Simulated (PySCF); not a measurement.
Gas-phase reaction: ICl + H + OH = HOI + HCl

Computed with PySCF (xtb for GFN2) and rigid-rotor harmonic-oscillator thermochemistry at 1 bar. † marks an energy on the PBE0/def2-TZVP geometry and frequencies; other levels use their own. CCSD(T) freezes the core. Open shells (unrestricted): H (multiplicity 2), OH (multiplicity 2); the rest are closed-shell singlets. GFN2 has no spin-polarisation term. Spin-orbit splitting is ignored; it lowers the true energy and changes the entropy of OH. I: scalar-relativistic def2 core potential, no spin-orbit coupling. CCSD(T) isn't extrapolated to the basis-set limit.

PBE/def2-TZVP† gives ΔH°(298 K) = -423 kJ.

Q: What do CCSD(T)/def2-TZVPP†, GFN2-xTB, LDA/def2-TZVP† give?

A: CCSD(T)/def2-TZVPP†: -424 kJ; GFN2-xTB: -543 kJ; LDA/def2-TZVP†: -497 kJ. For scale, ΔH°(298 K) is -423 kJ at this level, -420 kJ at ωB97M-V/def2-TZVP†, and runs from -543 to -258 kJ over the 18 levels computed.
